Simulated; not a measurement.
disilene (H$_{4}$Si$_{2}$), singlet, at a GFN2-xTB geometry; HF/cc-pVQZ.

The program was given this input:
Input for the program:
```yaml
crystal:
  periodic: [false, false, false]
  atoms:
    - {symbol: Si, position_ang: [-1.06301838, -0.00106828, 0.27946208]}
    - {symbol: Si, position_ang: [1.06301838, 0.00106828, -0.27946208]}
    - {symbol: H, position_ang: [-1.93108315, 1.06430371, -0.23947154]}
    - {symbol: H, position_ang: [-1.84942813, -1.22265888, 0.06238573]}
    - {symbol: H, position_ang: [1.93108315, -1.06430371, 0.23947154]}
    - {symbol: H, position_ang: [1.84942813, 1.22265888, -0.06238573]}
basis:
  gaussian:
    orbitals: cc-pVQZ
hamiltonian:
  xc: hf
```

Question: Write the output that the program gives for this input, abridged.

Answer: 
```
Functional definition: HF
1014 factors; their error is unknown
mean field evaluation 1: about -15785.0562 eV, gradient 1.2e1 eV
mean field evaluation 2: about -15785.9040 eV, gradient 3.8e0 eV
mean field evaluation 4: about -15786.0156 eV, gradient 1.7e-1 eV
mean field evaluation 8: about -15786.4840 eV, gradient 3.2e-2 eV
mean field -15786.48402050 eV, -580.1425872901 hartree, gradient 1.5e-5 eV, S^2 0.000000; 0 other end points of the search recorded, 0 dependent functions left out
reference -15786.48402050 eV, -580.1425872901 hartree; 16, 16 occupied and 222, 222 virtual orbitals, 1014 factors
Total energy: -15786.48402050 eV, -580.1425872901 hartree
```
